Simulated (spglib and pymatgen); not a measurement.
```yaml
crystal:
  lattice:
    - [6.18746, -1.65188, 0.00000]
    - [6.18746, 1.65188, 0.00000]
    - [-4.65628, 0.00000, 9.03724]
  atoms:
    - { symbol: Nb, position: [0.31687, 0.31687, 0.70749] }
    - { symbol: Nb, position: [0.68313, 0.68313, 0.29251] }
    - { symbol: Pd, position: [0.00000, 0.00000, 0.00000] }
    - { symbol: S, position: [0.01470, 0.01470, 0.23786] }
    - { symbol: S, position: [0.98530, 0.98530, 0.76214] }
    - { symbol: S, position: [0.33625, 0.33625, 0.46071] }
    - { symbol: S, position: [0.66375, 0.66375, 0.53929] }
    - { symbol: S, position: [0.78784, 0.78784, 0.87255] }
    - { symbol: S, position: [0.21216, 0.21216, 0.12745] }
```

Problem. Give the reciprocal lattice vectors (with 2π) and the volume of the Brillouin zone.

Solution. rows in 1/Å:
```
 0.5077  -1.9018   0.2616
 0.5077   1.9018   0.2616
 0.0000   0.0000   0.6953
```

Zone volume 1.343 Å⁻³.

Problem. Reduce the Γ-centred 10×10×4 Monkhorst–Pack mesh by symmetry and time reversal: how many points are left?

Solution. 117 of 400.

Coordinates from mp-1080466 of the Materials Project (computed, not measured). Worked out with spglib and pymatgen to 0.01 Å.
